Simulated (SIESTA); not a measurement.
SIESTA 5.4.2, DFT, PBE, numerical atomic orbitals DZP, PseudoDojo PBE standard norm-conserving (rewritten from UPF to PSML): LiNbO3, atoms displaced (from the phase in space group 148, mp-1078377) (Li2O6Nb2), 10 atoms. Basis and mesh were picked for this test and aren't claimed converged.

```
Quantity                                                   Result
--------------------------------  -------------------------------
cell                              5.73, 5.73, 5.73 Å; 55, 55, 55°
distance to the nearest atom                       1.87 to 2.10 Å
task                                                          scf
k mesh                                                      6×6×6
PAO.BasisSize                                                 DZP
PAO.EnergyShift                                           0.01 Ry
MeshCutoff                                                 300 Ry
ElectronicTemperature                                       300 K
MaxSCFIterations                                              200
SCF.DM.Tolerance                                           0.0001
PAO.Polarization.NonPerturbative                             true
Diag.ParallelOverK                                           true
SolutionMethod                                   diagon (default)
Diag.Algorithm                       Divide-and-Conquer (default)
SCF.H.Tolerance                                0.001 eV (default)
k-points                                                      132
basis orbitals                                                128
electrons                                                      68
real-space mesh                                          54×54×54
```

Settings of this run: SCF.Mixer.Method = Pulay, SCF.Mixer.Weight = 0.02, SCF.Mixer.History = 6, SCF.Mix = Hamiltonian, SCF.Mixer.Variant = stable, SCF.Mix.First = true, SCF.Mixer.Restart = 0; 2 ranks.

```tsv
iteration	FreeEng (eV)	dDmax	dHmax (eV)
1	-6450.795179	0.715117	20.925437
2	-6454.362416	0.014151	19.986211
3	-6480.844970	0.263308	6.189913
4	-6476.028294	0.188245	12.719848
5	-6484.075474	0.059921	7.598027
6	-6489.089388	0.067792	0.827806
7	-6487.499278	0.033755	3.457224
8	-6488.726195	0.029836	2.212966
9	-6489.132348	0.018496	0.642231
10	-6488.771507	0.052536	1.942876
11	-6489.111293	0.043932	0.801200
12	-6489.167892	0.012472	0.294476
13	-6489.152305	0.010324	0.436105
14	-6489.167116	0.004543	0.225812
15	-6489.172679	0.004105	0.020651
16	-6489.172684	0.000121	0.022320
17	-6489.172715	0.000903	0.007428
18	-6489.172722	0.000125	0.007936
19	-6489.172723	0.000052	0.007718
20	-6489.172730	0.000309	0.004837
21	-6489.172730	0.000063	0.005008
22	-6489.172730	0.000011	0.004893
23	-6489.172732	0.000233	0.000399
24	-6489.172732	0.000002	0.000370
```

It converged after 24 SCF iterations.

The cycle is slow. Which setting should be changed?

This is not unique; one that fits is SCF.Mixer.Weight = 0.25 (12 SCF iterations) or SCF.Mixer.Weight = 0.35 (12 SCF iterations), all else kept. The other changes of this size gave: SCF.Mixer.Weight = 0.8 (14); SCF.Mixer.Weight = 0.05 (20). The first change moves the result by: energy equal as printed, forces (largest component) 0.13 meV/Å, pressure under 0.001 GPa. Counts are of single runs.
